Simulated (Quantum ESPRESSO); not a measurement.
Output of a Quantum ESPRESSO run (abridged):

```
     G-vector sticks info
     --------------------
     sticks:   dense  smooth     PW     G-vecs:    dense   smooth      PW
     Sum        1945     975    341                46343    16449    3451

     bravais-lattice index     =            7
     lattice parameter (alat)  =       6.5508  a.u.
     unit-cell volume          =     478.8628 (a.u.)^3
     number of atoms/cell      =            4
     number of atomic types    =            2
     number of electrons       =        36.00
     number of Kohn-Sham states=           22
     kinetic-energy cutoff     =      40.0000  Ry
     charge density cutoff     =     320.0000  Ry
     scf convergence threshold =      1.0E-10
     mixing beta               =       0.7000
     number of iterations used =            8  plain     mixing
     Exchange-correlation= SLA  PW   PBE  PBE
                           (   1   4   3   4   0   0   0)

     crystal axes: (cart. coord. in units of alat)
               a(1) = (   0.500000  -0.500000   1.703436 )
               a(2) = (   0.500000   0.500000   1.703436 )
               a(3) = (  -0.500000  -0.500000   1.703436 )

     reciprocal axes: (cart. coord. in units 2 pi/alat)
               b(1) = (  1.000000 -1.000000  0.000000 )
               b(2) = (  0.000000  1.000000  0.293524 )
               b(3) = ( -1.000000  0.000000  0.293524 )

     ./nb_pbe_v1.uspp.F.UPF
     Pseudo is Ultrasoft + core correction, Zval = 13.0
     Using radial grid of  887 points,  6 beta functions with:
     Q(r) pseudized with  6 coefficients,  rinner =    1.000   1.000   1.000
                                                       1.000   1.000

     ./as_pbe_v1.uspp.F.UPF
     Pseudo is Ultrasoft + core correction, Zval =  5.0
     Using radial grid of  875 points,  6 beta functions with:
     Q(r) pseudized with  8 coefficients,  rinner =    1.300   1.300   1.300
                                                       1.300   1.300

     atomic species   valence    mass     pseudopotential
     Nb               13.00    92.90640     Nb( 1.00)
     As                5.00    74.92160     As( 1.00)

      8 Sym. Ops. (no inversion) found ( 4 have fractional translation)

   Cartesian axes

     site n.     atom                  positions (alat units)
         1        Nb     tau(   1) = (   0.0000000   0.0000000   2.5542005  )
         2        Nb     tau(   2) = (   0.0000000   0.5000000   1.7024824  )
         3        As     tau(   3) = (   0.0000000   0.0000000   0.5699016  )
         4        As     tau(   4) = (  -0.5000000   0.0000000   1.4216198  )

     number of k points=    59  Fermi-Dirac smearing, width (Ry)=  0.0037
                       cart. coord. in units 2pi/alat
        k(    1) = (   0.0000000   0.0000000   0.0000000), wk =   0.0039062
        k(    2) = (  -0.1250000   0.0000000   0.0366905), wk =   0.0312500
        k(    3) = (  -0.2500000   0.0000000   0.0733811), wk =   0.0312500
   [... 56 lines left out ...]

     Dense  grid:    46343 G-vectors     FFT dimensions: (  72,  72,  72)

     Smooth grid:    16449 G-vectors     FFT dimensions: (  50,  60,  60)

     Initial potential from superposition of free atoms

     starting charge      35.9940, renormalised to      36.0000

     Self-consistent Calculation

     iteration #  1     ecut=    40.00 Ry     beta= 0.70
     Davidson diagonalization with overlap
     ethr =  1.00E-02,  avg # of iterations =  2.0

     total energy              =    -316.38571171 Ry
     estimated scf accuracy    <       0.47263656 Ry

     iteration #  2     ecut=    40.00 Ry     beta= 0.70
     Davidson diagonalization with overlap
     ethr =  1.31E-03,  avg # of iterations =  4.7

     total energy              =    -316.44637572 Ry
     estimated scf accuracy    <       0.76100564 Ry

     iteration #  3     ecut=    40.00 Ry     beta= 0.70
     Davidson diagonalization with overlap
     ethr =  1.31E-03,  avg # of iterations =  3.7

     total energy              =    -316.60556871 Ry
     estimated scf accuracy    <       0.00216541 Ry

   [... 5 blocks of this kind left out ...]

     iteration #  9     ecut=    40.00 Ry     beta= 0.70
     Davidson diagonalization with overlap
     ethr =  8.46E-10,  avg # of iterations =  3.6

     total energy              =    -316.60855901 Ry
     estimated scf accuracy    <       0.00000004 Ry

     iteration # 10     ecut=    40.00 Ry     beta= 0.70
     Davidson diagonalization with overlap
     ethr =  9.72E-11,  avg # of iterations =  4.7

     End of self-consistent calculation

          k = 0.0000 0.0000 0.0000 (  2051 PWs)   bands (ev):

   -41.0519 -41.0269 -17.2492 -17.1562 -17.1562 -17.0117 -17.0117 -16.9680
     1.0135   3.1773   8.0333  11.3417  11.9665  11.9665  12.1197  12.4627
    12.7820  12.7820  14.8355  15.3916  16.4835  17.0693

          k =-0.1250 0.0000 0.0367 (  2053 PWs)   bands (ev):

   -41.0496 -41.0260 -17.2408 -17.1829 -17.1535 -17.0394 -17.0084 -16.9703
     1.2148   3.2075   8.1878  10.9633  11.5460  11.8160  12.1930  12.4229
    12.7003  13.0187  14.6334  15.1521  16.1495  16.8236

   [... 57 blocks of this kind left out ...]

     the Fermi energy is    14.1276 ev

!    total energy              =    -316.60855903 Ry
     estimated scf accuracy    <          2.4E-11 Ry
     smearing contrib. (-TS)   =      -0.00064395 Ry
     internal energy E=F+TS    =    -316.60791508 Ry

     The total energy is F=E-TS. E is the sum of the following terms:
     one-electron contribution =     -50.17977017 Ry
     hartree contribution      =      42.33063679 Ry
     xc contribution           =    -100.24399261 Ry
     ewald contribution        =    -208.51478908 Ry

     convergence has been achieved in  10 iterations

     Forces acting on atoms (cartesian axes, Ry/au):

     atom    1 type  1   force =    -0.00000000    0.00000000   -0.00137354
     atom    2 type  1   force =     0.00000000    0.00000000   -0.00137354
     atom    3 type  2   force =     0.00000000    0.00000000    0.00137354
     atom    4 type  2   force =     0.00000000    0.00000000    0.00137354

     Total force =     0.002747     Total SCF correction =     0.000001

          total   stress  (Ry/bohr**3)                   (kbar)     P=        4.39
   0.00004537   0.00000000  -0.00000000            6.67        0.00       -0.00
   0.00000000   0.00004537   0.00000000            0.00        6.67        0.00
  -0.00000000   0.00000000  -0.00000125           -0.00        0.00       -0.18

   JOB DONE.
```

Task: Write an input that gives this output.

Result: Other spellings and defaults could give the same log, and not every line can be read from it. The input that was run (DFT, PBE, plane waves, GBRV 1.5 ultrasoft (PBE) pseudopotentials):

```fortran
&control
    calculation = 'scf',
    outdir = './tmp/',
    pseudo_dir = './',
    tprnfor = .true.,
    tstress = .true.,
/
&system
    ibrav = 7,
    celldm(1) = 6.5508112001,
    celldm(3) = 3.406872558805,
    nat = 4,
    ntyp = 2,
    ecutwfc = 40,
    ecutrho = 320,
    occupations = 'smearing',
    smearing = 'fd',
    degauss = 0.0036749,
/
&electrons
    conv_thr = 1e-10,
    mixing_beta = 0.7,
/
ATOMIC_SPECIES
Nb    92.9064  nb_pbe_v1.uspp.F.UPF
As    74.9216  as_pbe_v1.uspp.F.UPF
ATOMIC_POSITIONS angstrom
Nb    0.0000000000    0.0000000000    8.8542381832
Nb    0.0000000000    1.7332700000    5.9017231832
As    0.0000000000    0.0000000000    1.9755868368
As   -1.7332700000    0.0000000000    4.9281018368
K_POINTS automatic
8 8 8  0 0 0
```

The starting cell comes from a database of computed structures (which also holds hypothetical and non-ambient phases and stackings), without a prior relaxation at this level. Spin polarisation is off.
